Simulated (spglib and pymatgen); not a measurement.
# Dy$_{2}$CoGe$_{2}$ in C2/m

Space group C2/m (No. 12); a = 10.4393 Å, b = 4.2289 Å, c = 10.1329 Å, α = 90.00°, β = 117.83°, γ = 90.00°

```
atom  site  symmetry       x       y       z
----  ----  --------  ------  ------  ------
Dy      4i         m  0.1848  0.0000  0.1104
Dy      4i         m  0.0046  0.0000  0.3332
Co      4i         m  0.2717  0.0000  0.6436
Ge      4i         m  0.4866  0.0000  0.1261
Ge      4i         m  0.3443  0.0000  0.4344
```

Q: List all atoms of the conventional cell.

A: 20 atoms, in fractional coordinates:

```json
[
 {"atom": "Dy", "x": "0.1848", "y": "0.0000", "z": "0.1104"},
 {"atom": "Dy", "x": "0.3152", "y": "0.5000", "z": "0.8896"},
 {"atom": "Dy", "x": "0.6848", "y": "0.5000", "z": "0.1104"},
 {"atom": "Dy", "x": "0.8152", "y": "0.0000", "z": "0.8896"},
 {"atom": "Dy", "x": "0.0046", "y": "0.0000", "z": "0.3332"},
 {"atom": "Dy", "x": "0.4954", "y": "0.5000", "z": "0.6668"},
 {"atom": "Dy", "x": "0.5046", "y": "0.5000", "z": "0.3332"},
 {"atom": "Dy", "x": "0.9954", "y": "0.0000", "z": "0.6668"},
 {"atom": "Co", "x": "0.2283", "y": "0.5000", "z": "0.3564"},
 {"atom": "Co", "x": "0.2717", "y": "0.0000", "z": "0.6436"},
 {"atom": "Co", "x": "0.7283", "y": "0.0000", "z": "0.3564"},
 {"atom": "Co", "x": "0.7717", "y": "0.5000", "z": "0.6436"},
 {"atom": "Ge", "x": "0.0134", "y": "0.5000", "z": "0.8739"},
 {"atom": "Ge", "x": "0.4866", "y": "0.0000", "z": "0.1261"},
 {"atom": "Ge", "x": "0.5134", "y": "0.0000", "z": "0.8739"},
 {"atom": "Ge", "x": "0.9866", "y": "0.5000", "z": "0.1261"},
 {"atom": "Ge", "x": "0.1557", "y": "0.5000", "z": "0.5656"},
 {"atom": "Ge", "x": "0.3443", "y": "0.0000", "z": "0.4344"},
 {"atom": "Ge", "x": "0.6557", "y": "0.0000", "z": "0.5656"},
 {"atom": "Ge", "x": "0.8443", "y": "0.5000", "z": "0.4344"}
]
```

Coordinates from mp-1101087 of the Materials Project (computed, not measured). Analysis: spglib and pymatgen, 0.01 Å.
